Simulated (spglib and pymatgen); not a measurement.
```cif
data_Al2Ho2Ni8
_chemical_formula_sum 'Ho2 Al2 Ni8'
_space_group_name_H-M_alt 'Cmmm'
_space_group_IT_number 65
_space_group_name_Hall '-C 2 2'
_cell_length_a 4.94908
_cell_length_b 8.32358
_cell_length_c 3.97900
_cell_angle_alpha 90.000
_cell_angle_beta 90.000
_cell_angle_gamma 90.000
loop_
_space_group_symop_operation_xyz
  'x, y, z'
  '-x, -y, -z'
  '-x, -y, z'
  'x, y, -z'
  'x, -y, -z'
  '-x, y, z'
  '-x, y, -z'
  'x, -y, z'
  'x+1/2, y+1/2, z'
  '-x+1/2, -y+1/2, -z'
  '-x+1/2, -y+1/2, z'
  'x+1/2, y+1/2, -z'
  'x+1/2, -y+1/2, -z'
  '-x+1/2, y+1/2, z'
  '-x+1/2, y+1/2, -z'
  'x+1/2, -y+1/2, z'
loop_
_atom_site_label
_atom_site_type_symbol
_atom_site_symmetry_multiplicity
_atom_site_Wyckoff_symbol
_atom_site_fract_x
_atom_site_fract_y
_atom_site_fract_z
_atom_site_occupancy
Ho1 Ho 2 a 0.00000 0.00000 0.00000 1
Al1 Al 2 c 0.00000 0.50000 0.50000 1
Ni1 Ni 4 i 0.00000 0.33151 0.00000 1
Ni2 Ni 4 f 0.25000 0.25000 0.50000 1
```

### Question
List the strongest reflections for Cu Kα radiation (λ = 1.54184 Å).

### Answer
Simulated powder pattern, Cu Kα, λ = 1.54184 Å (kinematic, ideal powder, no thermal factors, no anomalous dispersion; the 30 strongest lines at most, above 1 %, up to 2θ = 90°):

| 2θ (°) | d (Å) | I/Imax (%) | hkl |
|---|---|---|---|
| 20.88 | 4.254 | 16 | (110) |
| 22.34 | 3.979 | 25 | (001) |
| 30.77 | 2.906 | 41 | (111) |
| 31.10 | 2.876 | 49 | (021) |
| 36.30 | 2.475 | 15 | (200) |
| 37.15 | 2.420 | 55 | (130) |
| 42.50 | 2.127 | 34 | (220) |
| 43.05 | 2.101 | 80 | (201) |
| 43.49 | 2.081 | 17 | (040) |
| 43.78 | 2.068 | 100 | (131) |
| 45.60 | 1.990 | 44 | (002) |
| 50.65 | 1.802 | 3.7 | (112) |
| 59.63 | 1.551 | 7.2 | (202) |
| 60.21 | 1.537 | 26 | (132) |
| 61.90 | 1.499 | 6.0 | (311) |
| 62.85 | 1.479 | 14 | (241) |
| 63.42 | 1.467 | 5.0 | (151) |
| 64.09 | 1.453 | 20 | (222) |
| 64.84 | 1.438 | 10 | (042) |
| 65.87 | 1.418 | 9.9 | (330) |
| 70.50 | 1.336 | 23 | (331) |
| 72.10 | 1.310 | 16 | (061) |
| 75.01 | 1.266 | 3.5 | (113) |
| 75.19 | 1.264 | 3.8 | (023) |
| 77.08 | 1.237 | 8.6 | (400) |
| 79.15 | 1.210 | 16 | (260) |
| 82.52 | 1.169 | 11 | (203) |
| 83.03 | 1.163 | 15 | (133) |
| 83.77 | 1.155 | 10 | (332) |
| 85.42 | 1.137 | 5.6 | (421) |

Structure: Materials Project mp-1223899, relaxed with DFT. (spglib and pymatgen; tolerance 0.01 Å.)
